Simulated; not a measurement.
# trans-(CH=CH)1 chain with isocyanide ends, between Li atomic chains

Aim: how well does this molecule conduct, and through which levels?

Program: an electronic-structure code. Level of theory: DFT PBE, plane waves, PAW; relaxation of a junction, electrodes held but for their tips, in the first sound run; inputs show where later runs differ. Results are calculated unless marked as measured.

**1. The starting structure**

The cell holds 20 atoms: 12 Li, 4 C, 2 N and 2 H. Its edges and angles: a = 9.590 Å, b = 7.000 Å, c = 43.475 Å, α = 90.0°, β = 90.0°, γ = 90.0°. Electrodes: Li atomic chain; the apex atoms were set 9.925 Å apart; the free molecule is [C-]#[N+]/C=C/[N+]#[C-]. Regions: lower lead, 6 atoms (6 Li); bridge, 8 atoms (4 C, 2 N and 2 H); upper lead, 6 atoms (6 Li). Vacuum lies along a and b. The structure is stacked along c, and the current runs across the ab planes.

**2. Relaxing the junction**

The bridge and the electrodes' tips relax, while 8 atoms stay at the lead's spacing, so that the ends still repeat as a lead. A lower cutoff serves here, since only the geometry is wanted.

The input, input.yaml:

```yaml
crystal:
  lattice:
    - [9.59, 0.0, 0.0]
    - [0.0, 7.0, 0.0]
    - [0.0, 0.0, 43.4751355245]
  atoms:
    - { symbol: Li, position: [0.50000002, 0.500000017, 0.0] }
    - { symbol: Li, position: [0.50000002, 0.500000017, 0.070155043] }
    - { symbol: Li, position: [0.50000002, 0.500000017, 0.140310086] }
    - { symbol: Li, position: [0.50000002, 0.500000017, 0.210465129] }
    - { symbol: Li, position: [0.50000002, 0.500000017, 0.280620172] }
    - { symbol: Li, position: [0.50000002, 0.500000017, 0.350775215] }
    - { symbol: C, position: [0.476284696, 0.5, 0.395516867] }
    - { symbol: "N", position: [0.462115547, 0.49999999, 0.422248576] }
    - { symbol: C, position: [0.444229253, 0.499999983, 0.455703078] }
    - { symbol: C, position: [0.555770751, 0.499999994, 0.474141879] }
    - { symbol: "N", position: [0.537884467, 0.499999994, 0.507596381] }
    - { symbol: C, position: [0.523715328, 0.500000003, 0.53432809] }
    - { symbol: H, position: [0.339096971, 0.5, 0.464887697] }
    - { symbol: H, position: [0.660903029, 0.499999995, 0.464957257] }
    - { symbol: Li, position: [0.50000002, 0.500000017, 0.579069742] }
    - { symbol: Li, position: [0.50000002, 0.500000017, 0.649224785] }
    - { symbol: Li, position: [0.50000002, 0.500000017, 0.719379828] }
    - { symbol: Li, position: [0.50000002, 0.500000017, 0.789534871] }
    - { symbol: Li, position: [0.50000002, 0.500000017, 0.859689914] }
    - { symbol: Li, position: [0.50000002, 0.500000017, 0.929844957] }
kpoints:
  mp_grid: { grid: [1, 1, 1] }
scf:
  occupations: { method: fermi_dirac, width: 0.1 }
hamiltonian:
  xc: pbe
relax:
  constraints: [{ sites: [0, 1, 2, 3, 16, 17, 18, 19] }]
  f_tol: 0.07
  max_steps: 30
basis:
  ecutwfc: "340 eV"
```

Launch:

```
> dft run input.yaml --threads 8 --pin off --max-ram 16384MiB --backend cpu --events-out ev --progress --plain --runs-dir out
```

Numbers of over 12 decimals in the logs are rounded to 6 here.

Log:

```text
Warning: basis.ecutwfc = 340 eV is below the records' recommended 420 eV, and the density's cutoff is lower with it unless basis.ecutrho_ratio is high enough to keep the records' density cutoff: compare with a run at a higher cutoff
Engine: dft, aarch64-unknown-linux-gnu
Pseudopotentials: kind: paw
Pseudopotential: Li, paw, valence charge 3, recommended cutoff 420 eV (normal), Li.paw
Pseudopotential: C, paw, valence charge 4, recommended cutoff 420 eV (normal), C.paw
Pseudopotential: N, paw, valence charge 5, recommended cutoff 420 eV (normal), N.paw
Pseudopotential: H, paw, valence charge 1, recommended cutoff 420 eV (normal), H.paw
Functional definition: PBE
  parameter kappa = 0.804
  parameter beta = 0.066725
  exchange = pbe_x(kappa = kappa, mu = beta*pi^2/3)
  correlation = pbe_c(beta = beta)
Crystal: 20 atoms, lattice volume = 2918.486 Å³
Basis set: ecut = 340 eV, 41623 PW (Γ), exchange–correlation on 120×90×540 points (8 copies of the dense FFT grid, shifted against one another)
Bands: 52, of which v1, the nominal top of the filled ones, is band 32 counted from 1 (31 counted from 0)
Symmetry: 4 space group operations
Space group: P2/m (ITA 10), of the structure as read, at distance tolerance 1.4e-4 Å
k-points: 1
Non-local potential: Li, projectors of the file, l = 0: 3, l = 1: 2, l = 2: 1
Non-local potential: C, projectors of the file, l = 0: 2, l = 1: 2, l = 2: 1
Non-local potential: N, projectors of the file, l = 0: 2, l = 1: 2, l = 2: 1
Non-local potential: H, projectors of the file, l = 0: 2, l = 1: 1
PAW form: soft (Blöchl's): semilocal exchange-correlation on the pseudo side does not see the compensation charge
PAW one-centre angular grid: Li, 110 points (default); XC on 64 Gauss nodes
PAW one-centre angular grid: C, 110 points (default); XC on 64 Gauss nodes
PAW one-centre angular grid: N, 110 points (default); XC on 64 Gauss nodes
PAW one-centre angular grid: H, 110 points (default); XC on 64 Gauss nodes
Initial density: superposition of atomic densities (neutral atoms: chi_scale 0, normalization atom), corrected by the library's trained network
Initial wavefunctions: pseudopotential atomic-orbital guess
Functional: x = pbe(κ = 0.804, μ = 0.219515), c = pbe(β = 0.066725)
SCF iter   1: F=—  HF=-4245.819668 eV  |F-HF|=—  |Δ(HF+E_count)|=         —  Δρ=4.32e-3  dr2=6.20e0  ethr=1.77e-3  ⟨swp⟩=25.0  Hψ=456  notcnv=0  defer=1
preconditioner: auto → LDOS  [insulator: Δε(μ)=0.263 eV  Ē_g=2.520 eV  σ=0.100 eV  W_gap=0.58  n_scr=152 (ndim 8)  ℏωp=2.6 eV  f_vac=0.552  D(μ)=7.57/eV (n_scr^D=14)  ε∞_Penn≈2.0  β→1.0]
SCF iter   2: F=—  HF=-4282.132003 eV  |F-HF|=—  |Δ(HF+E_count)|=    3.63e1  Δρ=4.53e-2  dr2=9.04e2  ethr=1.77e-3  ⟨swp⟩=32.0  Hψ=875  notcnv=0  recentre
SCF iter   3: F=—  HF=-4246.023445 eV  |F-HF|=—  |Δ(HF+E_count)|=    3.61e1  Δρ=3.58e-3  dr2=1.57e1  ethr=1.77e-3  ⟨swp⟩=16.0  Hψ=527  notcnv=0  defer=1
SCF iter   4: F=—  HF=-4245.238156 eV  |F-HF|=—  |Δ(HF+E_count)|=   7.85e-1  Δρ=3.60e-3  dr2=6.59e0  ethr=1.77e-3  ⟨swp⟩=8.0  Hψ=153  notcnv=0
SCF iter   5: F=—  HF=-4244.693064 eV  |F-HF|=—  |Δ(HF+E_count)|=   5.45e-1  Δρ=2.90e-3  dr2=4.52e0  ethr=1.77e-3  ⟨swp⟩=14.0  Hψ=232  notcnv=0
SCF iter   6: F=—  HF=-4244.679061 eV  |F-HF|=—  |Δ(HF+E_count)|=   1.40e-2  Δρ=6.41e-3  dr2=7.06e0  ethr=1.77e-3  ⟨swp⟩=3.0  Hψ=98  notcnv=0
SCF iter   7: F=—  HF=-4245.020001 eV  |F-HF|=—  |Δ(HF+E_count)|=   3.41e-1  Δρ=7.33e-3  dr2=1.10e1  ethr=1.77e-3  ⟨swp⟩=1.0  Hψ=52  notcnv=0
SCF iter   8: F=—  HF=-4245.327318 eV  |F-HF|=—  |Δ(HF+E_count)|=   3.07e-1  Δρ=6.74e-3  dr2=1.14e1  ethr=1.77e-3  ⟨swp⟩=3.0  Hψ=99  notcnv=0
SCF iter   9: F=—  HF=-4245.699808 eV  |F-HF|=—  |Δ(HF+E_count)|=   3.72e-1  Δρ=6.23e-3  dr2=1.48e1  ethr=1.77e-3  ⟨swp⟩=4.0  Hψ=62  notcnv=0
SCF iter  10: F=—  HF=-4244.587701 eV  |F-HF|=—  |Δ(HF+E_count)|=    1.11e0  Δρ=4.29e-3  dr2=5.20e0  ethr=1.77e-3  ⟨swp⟩=4.0  Hψ=102  notcnv=0
SCF iter  11: F=—  HF=-4244.664030 eV  |F-HF|=—  |Δ(HF+E_count)|=   7.63e-2  Δρ=3.85e-3  dr2=4.73e0  ethr=1.77e-3  ⟨swp⟩=4.0  Hψ=92  notcnv=0
SCF iter  12: F=—  HF=-4244.523059 eV  |F-HF|=—  |Δ(HF+E_count)|=   1.41e-1  Δρ=2.74e-3  dr2=2.50e0  ethr=1.77e-3  ⟨swp⟩=1.0  Hψ=52  notcnv=0
SCF iter  13: F=—  HF=-4244.440138 eV  |F-HF|=—  |Δ(HF+E_count)|=   8.29e-2  Δρ=4.04e-4  dr2=5.47e-2  ethr=1.77e-3  ⟨swp⟩=1.0  Hψ=52  notcnv=0
SCF iter  14: F=—  HF=-4244.454035 eV  |F-HF|=—  |Δ(HF+E_count)|=   1.39e-2  Δρ=1.35e-3  dr2=6.25e-1  ethr=8.55e-5  ⟨swp⟩=2.0  Hψ=69  notcnv=0
SCF iter  15: F=—  HF=-4244.450167 eV  |F-HF|=—  |Δ(HF+E_count)|=   3.87e-3  Δρ=1.17e-3  dr2=4.66e-1  ethr=8.55e-5  ⟨swp⟩=1.0  Hψ=52  notcnv=0
SCF iter  16: F=—  HF=-4244.442272 eV  |F-HF|=—  |Δ(HF+E_count)|=   7.90e-3  Δρ=6.83e-4  dr2=1.35e-1  ethr=8.55e-5  ⟨swp⟩=1.0  Hψ=52  notcnv=0
SCF iter  17: F=—  HF=-4244.441067 eV  |F-HF|=—  |Δ(HF+E_count)|=   1.20e-3  Δρ=5.05e-4  dr2=8.26e-2  ethr=8.55e-5  ⟨swp⟩=1.0  Hψ=52  notcnv=0
SCF iter  18: F=—  HF=-4244.439185 eV  |F-HF|=—  |Δ(HF+E_count)|=   1.88e-3  Δρ=1.02e-4  dr2=1.75e-3  ethr=8.55e-5  ⟨swp⟩=1.0  Hψ=52  notcnv=0
SCF iter  19: F=—  HF=-4244.439126 eV  |F-HF|=—  |Δ(HF+E_count)|=   5.85e-5  Δρ=4.91e-5  dr2=4.12e-4  ethr=2.74e-6  ⟨swp⟩=2.0  Hψ=53  notcnv=0
SCF iter  20: F=-4244.439127 eV  HF=-4244.439144 eV  |F-HF|=1.64e-5  |Δ(HF+E_count)|=   1.74e-5  Δρ=2.48e-5  dr2=3.25e-5  ethr=1.56e-7  ⟨swp⟩=4.0  Hψ=149  notcnv=0
SCF 1 converged in 20 iterations: F = -4244.439127 eV  dr2 = 3.25e-5
  greatest PAW one-centre occupation: 1.000 electrons in one spin orbital (limit 2), on the Li atom at site 5 (counted from 0), in its partial waves of l = 0
relax step   1: F+E_penalty+E_count = -4244.43912740 eV  Δ(F+E_penalty+E_count) = +0.000e0 eV  max|allowed force component| = 4.875e0 eV/Å  Δτ_max = 0.0000 Å  (20 SCF iters, dr2 threshold 1.00e-4 eV, accepted)
Initial density: handed on by an earlier stage of this run
Initial wavefunctions: those handed on with the density
SCF iter   1: F=—  HF=-4245.072514 eV  |F-HF|=—  |Δ(HF+E_count)|=         —  Δρ=4.75e-3  dr2=3.16e0  ethr=3.10e-3  ⟨swp⟩=5.0  Hψ=129  notcnv=0
preconditioner: auto → LDOS  [metal: Δε(μ)=0.166 eV  Ē_g=2.432 eV  σ=0.100 eV  W_gap=0.38  n_scr=152 (ndim 8)  ℏωp=2.6 eV  f_vac=0.535  D(μ)=12.71/eV (n_scr^D=30)  β→1.0]
SCF iter   2: F=—  HF=-4244.954470 eV  |F-HF|=—  |Δ(HF+E_count)|=   1.18e-1  Δρ=3.37e-3  dr2=3.08e-1  ethr=3.10e-3  ⟨swp⟩=3.0  Hψ=98  notcnv=0
SCF iter   3: F=—  HF=-4244.935489 eV  |F-HF|=—  |Δ(HF+E_count)|=   1.90e-2  Δρ=1.43e-3  dr2=8.82e-2  ethr=4.81e-4  ⟨swp⟩=2.0  Hψ=92  notcnv=0
[...]
SCF iter   5: F=—  HF=-4245.036477 eV  |F-HF|=—  |Δ(HF+E_count)|=   2.11e-3  Δρ=1.50e-4  dr2=1.33e-3  ethr=1.26e-5  ⟨swp⟩=2.0  Hψ=53  notcnv=0
SCF iter   6: F=—  HF=-4245.036749 eV  |F-HF|=—  |Δ(HF+E_count)|=   2.72e-4  Δρ=8.78e-5  dr2=3.58e-4  ethr=2.08e-6  ⟨swp⟩=2.0  Hψ=69  notcnv=0
SCF iter   7: F=—  HF=-4245.036852 eV  |F-HF|=—  |Δ(HF+E_count)|=   1.04e-4  Δρ=4.03e-5  dr2=9.06e-5  ethr=5.59e-7  ⟨swp⟩=2.0  Hψ=60  notcnv=0
SCF iter   8: F=-4245.036889 eV  HF=-4245.036889 eV  |F-HF|=4.02e-7  |Δ(HF+E_count)|=   3.64e-5  Δρ=1.18e-5  dr2=5.84e-6  ethr=1.42e-7  ⟨swp⟩=5.0  Hψ=129  notcnv=0
SCF 3 converged in 8 iterations: F = -4245.036889 eV  dr2 = 5.84e-6
relax step   3: F+E_penalty+E_count = -4245.03688893 eV  Δ(F+E_penalty+E_count) = -1.048e-1 eV  max|allowed force component| = 5.386e-1 eV/Å  Δτ_max = 0.0514 Å  (8 SCF iters, dr2 threshold 1.00e-4 eV, accepted)
[... from here on, the SCF cycles and remarks between the steps are left out ...]
relax step   4: F+E_penalty+E_count = -4245.05102399 eV  Δ(F+E_penalty+E_count) = -1.414e-2 eV  max|allowed force component| = 2.605e-1 eV/Å  Δτ_max = 0.0237 Å  (6 SCF iters, dr2 threshold 1.81e-5 eV, accepted)
relax step   5: F+E_penalty+E_count = -4245.05373971 eV  Δ(F+E_penalty+E_count) = -2.716e-3 eV  max|allowed force component| = 1.076e-1 eV/Å  Δτ_max = 0.0255 Å  (9 SCF iters, accepted)
relax step   6: F+E_penalty+E_count = -4245.05845192 eV  Δ(F+E_penalty+E_count) = -4.712e-3 eV  max|allowed force component| = 1.299e-1 eV/Å  Δτ_max = 0.1283 Å  (9 SCF iters, accepted)
relax step   7: F+E_penalty+E_count = -4245.06767031 eV  Δ(F+E_penalty+E_count) = -9.218e-3 eV  max|allowed force component| = 1.327e-1 eV/Å  Δτ_max = 0.1922 Å  (8 SCF iters, accepted)
relax step   8: F+E_penalty+E_count = -4245.07774913 eV  Δ(F+E_penalty+E_count) = -1.008e-2 eV  max|allowed force component| = 1.217e-1 eV/Å  Δτ_max = 0.1950 Å  (6 SCF iters, dr2 threshold 1.76e-5 eV, accepted)
relax step   9: F+E_penalty+E_count = -4245.08558525 eV  Δ(F+E_penalty+E_count) = -7.836e-3 eV  max|allowed force component| = 1.907e-2 eV/Å  Δτ_max = 0.1918 Å  (6 SCF iters, dr2 threshold 1.24e-5 eV, accepted)
relax step  10: F+E_penalty+E_count = -4245.08559004 eV  Δ(F+E_penalty+E_count) = -4.790e-6 eV  max|allowed force component| = 1.903e-2 eV/Å  Δτ_max = 0.0000 Å  (6 SCF iters, accepted)
relax step  11: F+E_penalty+E_count = -4245.08883812 eV  Δ(F+E_penalty+E_count) = -3.248e-3 eV  max|allowed force component| = 9.729e-2 eV/Å  Δτ_max = 0.1964 Å  (10 SCF iters, accepted)
relax step  12: F+E_penalty+E_count = -4245.09106596 eV  Δ(F+E_penalty+E_count) = -2.228e-3 eV  max|allowed force component| = 1.117e-1 eV/Å  Δτ_max = 0.0638 Å  (5 SCF iters, dr2 threshold 9.43e-6 eV, accepted)
relax step  13: F+E_penalty+E_count = -4245.09395351 eV  Δ(F+E_penalty+E_count) = -2.888e-3 eV  max|allowed force component| = 1.407e-1 eV/Å  Δτ_max = 0.1924 Å  (7 SCF iters, dr2 threshold 1.25e-5 eV, accepted)
relax step  14: F+E_penalty+E_count = -4245.09580873 eV  Δ(F+E_penalty+E_count) = -1.855e-3 eV  max|allowed force component| = 3.606e-2 eV/Å  Δτ_max = 0.0329 Å  (4 SCF iters, dr2 threshold 1.98e-5 eV, accepted)
iter 1 solved again at ethr=2.16e-8 eV; its pass at ethr=3.10e-3 eV (dr2=1.38e-5 eV) is discarded
SCF iter   1: F=—  HF=-4245.095850 eV  |F-HF|=—  |Δ(HF+E_count)|=         —  Δρ=2.11e-5  dr2=1.38e-5  ethr=2.16e-8  ⟨swp⟩=1.0  Hψ=128  notcnv=0
preconditioner: auto → LDOS  [metal: Δε(μ)=0.032 eV  Ē_g=2.376 eV  σ=0.100 eV  W_gap=0.08  n_scr=152 (ndim 8)  ℏωp=2.6 eV  f_vac=0.531  D(μ)=13.47/eV (n_scr^D=36)  β→1.0]
SCF iter   2: F=—  HF=-4245.095817 eV  |F-HF|=—  |Δ(HF+E_count)|=   3.30e-5  Δρ=2.09e-5  dr2=1.36e-5  ethr=2.16e-8  ⟨swp⟩=3.0  Hψ=104  notcnv=0
SCF iter   3: F=—  HF=-4245.095814 eV  |F-HF|=—  |Δ(HF+E_count)|=   2.66e-6  Δρ=6.62e-6  dr2=2.91e-6  ethr=2.13e-8  ⟨swp⟩=2.0  Hψ=66  notcnv=0
SCF iter   4: F=—  HF=-4245.095816 eV  |F-HF|=—  |Δ(HF+E_count)|=   1.66e-6  Δρ=2.49e-6  dr2=4.32e-7  ethr=4.55e-9  ⟨swp⟩=2.0  Hψ=63  notcnv=0
SCF iter   5: F=—  HF=-4245.095816 eV  |F-HF|=—  |Δ(HF+E_count)|=   1.98e-7  Δρ=1.30e-6  dr2=1.20e-7  ethr=6.75e-10  ⟨swp⟩=2.0  Hψ=70  notcnv=0
SCF iter   6: F=-4245.095816 eV  HF=-4245.095816 eV  |F-HF|=1.10e-8  |Δ(HF+E_count)|=   1.96e-8  Δρ=7.62e-7  dr2=3.45e-8  ethr=1.56e-10  ⟨swp⟩=4.0  Hψ=130  notcnv=0
SCF 15 converged in 6 iterations: F = -4245.095816 eV  dr2 = 3.45e-8
relax step  15: F+E_penalty+E_count = -4245.09581587 eV  Δ(F+E_penalty+E_count) = -7.140e-6 eV  max|allowed force component| = 3.641e-2 eV/Å  Δτ_max = 0.0000 Å  (6 SCF iters, accepted)
SCF converged after 6 iterations
Free energy (F): -4245.095816 eV
Harris-Foulkes:  -4245.095816 eV  (|F-HF|=1.10e-8)
Internal energy: -4244.676534 eV  (E = F + TS)
E sigma→0 (E₀):  -4244.886175 eV
Entropy (-TS):   -0.419282 eV (-20.964 meV/atom)
Fermi energy:    -2.602599 eV
--- Per-component energies (eV) ---
  E_band       = -1611.350073
  E_kinetic    = 875.651238
  E_local      = -9456.213732  (includes V_loc(G=0)·N_el)
  E_nonlocal   = -194.887819
  E_hartree    = 3958.835552
  E_xc         = -426.725685
  E_vxc        = -536.441724  (∫ρ·V_xc dr)
  E_paw        = -904.276893  (= ΣΔE_a)
  E_vpaw       = -217.127009  (= ΣTr[D̂ρ^β])
  E_aug_tail   = -0.002720  (compensation charges beyond the density's cutoff)
  E_ewald      = 1902.943525
  E_smearing   = -0.419282  (= −TS)
  E_closure    = 0.000000  (closes the sum)
  Σ components = -4245.095816   (vs F -4245.095816, Δ=0.00e0)
--- Forces (eV/Å), atoms counted from 1 ---
  atom   1  Li     0.00001412     0.00000000     0.00846766
  atom   2  Li    -0.00275411     0.00000000    -0.01183765
  atom   3  Li     0.01603031     0.00000000     0.02420058
  atom   4  Li    -0.01811082     0.00000000     0.09150687
  atom   5  Li     0.00041952     0.00000000     0.00265091
  atom   6  Li    -0.00843213     0.00000000     0.00378242
  atom   7  C      0.00248161     0.00000000     0.03250700
  atom   8  N      0.01230856     0.00000000    -0.00782189
  atom   9  C     -0.00601763     0.00000000     0.03641278
  atom  10  C      0.00601763     0.00000000    -0.03641278
  atom  11  N     -0.01230856     0.00000000     0.00782189
  atom  12  C     -0.00248161     0.00000000    -0.03250700
  atom  13  H      0.02349388     0.00000000    -0.02754710
  atom  14  H     -0.02349388     0.00000000     0.02754710
  atom  15  Li     0.00843213     0.00000000    -0.00378242
  atom  16  Li    -0.00041952     0.00000000    -0.00265091
  atom  17  Li     0.01811082     0.00000000    -0.09150687
  atom  18  Li    -0.01603031     0.00000000    -0.02420058
  atom  19  Li     0.00275411     0.00000000     0.01183765
  atom  20  Li    -0.00001412     0.00000000    -0.00846766
  max |Σ_I F_I| component: 3.47e-18 eV/Å
--- Relaxed structure (15 steps of the walk, 15 accepted, 0 SCFs on fresh bases) ---
  F+E_penalty+E_count = -4245.09581587 eV   max|allowed force component| = 3.641e-2 eV/Å
  atoms:
    - { symbol: Li, position: [0.5, 0.5, -1.500000082477193e-10] }
    - { symbol: Li, position: [0.5, 0.5, 0.070155] }
    - { symbol: Li, position: [0.5, 0.5, 0.140310] }
    - { symbol: Li, position: [0.5, 0.5, 0.21046512885] }
    - { symbol: Li, position: [0.614430, 0.5, 0.279779] }
    - { symbol: Li, position: [0.518501, 0.5, 0.350614] }
    - { symbol: C, position: [0.485839, 0.500000, 0.396732] }
    - { symbol: N, position: [0.467663, 0.5, 0.423793] }
    - { symbol: C, position: [0.445216, 0.5, 0.454318] }
    - { symbol: C, position: [0.554784, 0.5, 0.475527] }
    - { symbol: N, position: [0.532337, 0.5, 0.506052] }
    - { symbol: C, position: [0.514161, 0.5, 0.533113] }
    - { symbol: H, position: [0.336601, 0.500000, 0.461794] }
    - { symbol: H, position: [0.663399, 0.5, 0.468051] }
    - { symbol: Li, position: [0.481499, 0.5, 0.579231] }
    - { symbol: Li, position: [0.385570, 0.5, 0.650066] }
    - { symbol: Li, position: [0.5, 0.5, 0.719380] }
    - { symbol: Li, position: [0.5, 0.5, 0.78953487085] }
    - { symbol: Li, position: [0.5, 0.5, 0.859690] }
    - { symbol: Li, position: [0.5, 0.5, 0.929845] }
```

Wall time 25 s (8 threads of Arm Neoverse V2, shared host); peak memory 1.2 GiB.

Relaxation path:

```csv
step,energy less that of the first step (eV),largest force component (eV/Å)
1,0.0000,4.8750
2,-0.4930,2.3889
3,-0.5978,0.5386
4,-0.6119,0.2605
5,-0.6146,0.1076
6,-0.6193,0.1299
7,-0.6285,0.1327
8,-0.6386,0.1217
9,-0.6465,0.0191
10,-0.6465,0.0190
11,-0.6497,0.0973
12,-0.6519,0.1117
13,-0.6548,0.1407
14,-0.6567,0.0361
15,-0.6567,0.0364
```

The run keeps the 4 symmetry operations that it works with, so distortions that break them were not tested.

The atoms that moved most (Å):

| atom | dx | dy | dz | length |
| --- | --- | --- | --- | --- |
| Li16 | -1.097 | 0.000 | 0.037 | 1.098 |
| Li5 | 1.097 | 0.000 | -0.037 | 1.098 |
| Li15 | -0.177 | 0.000 | 0.007 | 0.178 |
| Li6 | 0.177 | 0.000 | -0.007 | 0.178 |
| H14 | 0.024 | 0.000 | 0.134 | 0.137 |
| H13 | -0.024 | 0.000 | -0.134 | 0.137 |
| C12 | -0.092 | 0.000 | -0.053 | 0.106 |
| C7 | 0.092 | 0.000 | 0.053 | 0.106 |

This step gave:

```yaml
energy_at_zero_smearing: -4244.8862 eV
```

The largest force component on a free atom ends at 0.036 eV/Å, under the limit of 0.07. The apex atoms end 9.95 Å apart, and their nearest bridge atoms lie at 2.03 Å (Li–C) and 2.03 Å (Li–C).

(Continued in part 2 of 3.)

[Logs are printed without paths, hosts, clocks, repeated set-up lines and the standing remarks that a program may print on its own settings, such as how far it seeks lower states.]

[Hosts, paths, dates, database ids (printed as entryN), source tags and the programs' standing remarks are cut or masked in the printed files.]
